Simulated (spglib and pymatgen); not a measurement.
Simulated powder pattern, Co Kα, λ = 1.79026 Å (kinematic, ideal powder, no thermal factors, no anomalous dispersion; the 14 strongest lines at most, above 1 %, up to 2θ = 90°):

```
2θ (°)  I/Imax (%)
------  ----------
16.21           32
22.63          100
23.36           87
27.11           22
32.75           54
36.27           40
40.62           37
41.05           27
52.41           14
53.48           21
60.11           20
64.45           15
64.77           19
70.46           13
```

Task: To which candidate does the pattern belong?
(A) NaHf2(PO4)3, R-3c, hexagonal axes (No. 167), a = b = 8.8580 Å, c = 22.8803 Å, α = β = 90.00°, γ = 120.00°
(B) TaBi(P2O7)2, P2₁/c (No. 14), a = 8.5902 Å, b = 8.4279 Å, c = 8.4416 Å, α = γ = 90.00°, β = 91.28°
(C) HfTa(PO4)3, R3c, hexagonal axes (No. 161), a = b = 8.8436 Å, c = 22.7200 Å, α = β = 90.00°, γ = 120.00°
(D) KTa2PO8, R3, hexagonal axes (No. 146), a = b = 13.3208 Å, c = 10.3884 Å, α = β = 90.00°, γ = 120.00°

Result: C, HfTa(PO4)3, R3c, hexagonal axes (No. 161), a = b = 8.8436 Å, c = 22.7200 Å, α = β = 90.00°, γ = 120.00°

Other candidates: TaBi(P2O7)2, DFT-relaxed, Materials Project mp-1218131; KTa2PO8, DFT-relaxed, Materials Project mp-773066; NaHf2(PO4)3, DFT-relaxed, Materials Project mp-40161.

Coordinates from mp-2713724 of the Materials Project (computed, not measured). (spglib and pymatgen; tolerance 0.01 Å.)
